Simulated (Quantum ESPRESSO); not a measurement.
# Work function of fcc Li face by face (PBEsol, Quantum ESPRESSO)

Does the work function of Li follow how densely a face is packed?

All values are computed: Quantum ESPRESSO 7.5, PBEsol, plane waves, scalar-relativistic unless marked; slabs or sheets with vacuum, the vacuum level from the planar mean of the electrostatic potential.

```
 face  atoms in the slab  top-layer atoms per Å²  work function (eV)
(311)                  9                   0.062                3.03
(100)                  8                   0.103                3.12
```

The densest face listed is +0.09 eV against the most open one. That fits Smoluchowski's order, though a step this small is near the scatter of thin slabs: on an open face electrons flow from the ridges into the troughs, which leaves a dipole with its positive end outwards and lowers the barrier.

The slabs are 1×1 cuts on the parent's lattice, 10.3 to 15.3 Å between the outer relaxed layers. Two faces can't establish a trend. This isn't the ambient phase of Li.

Wall times in the study that this comes from, which may hold more runs than are used here (PBEsol, Li, cutoff 544.2 eV), on shared hosts:

| program | run | atoms | k-mesh | hardware | wall time |
| --- | --- | --- | --- | --- | --- |
| Quantum ESPRESSO's pw.x | relaxation of atoms | 9 | 14×14×1 | 8 MPI ranks of Arm Neoverse V2 | 21 min |
| Quantum ESPRESSO's pw.x | SCF | 9 | 16×16×1 | 8 MPI ranks of Arm Neoverse V2 | 1.8 min |
| Quantum ESPRESSO's pp.x and average.x | post-processing | 9 | 16×16×1 | 1 thread of Arm Neoverse V2 | 1.6 s |
| Quantum ESPRESSO's pw.x | relaxation of atoms | 8 | 14×14×1 | 8 MPI ranks of Arm Neoverse V2 | 2.7 min |
| Quantum ESPRESSO's pw.x | SCF | 8 | 16×16×1 | 8 MPI ranks of Arm Neoverse V2 | 30 s |
| Quantum ESPRESSO's pp.x and average.x | post-processing | 8 | 16×16×1 | 1 thread of Arm Neoverse V2 | 1.4 s |

Each time is that of one step. Some steps read the files of earlier runs, which need not all be listed here.

[Logs are printed without paths, hosts, clocks, repeated set-up lines and the standing remarks that a program may print on its own settings, such as how far it seeks lower states.]
